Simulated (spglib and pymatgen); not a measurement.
Space group P6₃/mmc (No. 194); a = 4.909 Å, b = 4.909 Å, c = 7.773 Å, α = 90.00°, β = 90.00°, γ = 120.00°

| atom | site | symmetry | x | y | z |
|---|---|---|---|---|---|
| Ta | 4f | 3m. | 0.3333 | 0.6667 | 0.0597 |
| Ga | 2a | -3m. | 0.0000 | 0.0000 | 0.0000 |
| Ni | 6h | mm2 | 0.3438 | 0.1719 | 0.2500 |

Task: Expand the sites to the full conventional cell.

Result: 12 atoms, in fractional coordinates:

```
atom       x       y       z
----  ------  ------  ------
Ta    0.3333  0.6667  0.0597
Ta    0.3333  0.6667  0.4403
Ta    0.6667  0.3333  0.5597
Ta    0.6667  0.3333  0.9403
Ga    0.0000  0.0000  0.0000
Ga    0.0000  0.0000  0.5000
Ni    0.1719  0.3438  0.7500
Ni    0.1719  0.8281  0.7500
Ni    0.3438  0.1719  0.2500
Ni    0.6562  0.8281  0.7500
Ni    0.8281  0.1719  0.2500
Ni    0.8281  0.6562  0.2500
```

The structure is the DFT-relaxed one (GGA, GGA+U or r2SCAN) of Materials Project entry mp-1218018. By spglib and pymatgen, symprec 0.01 Å.
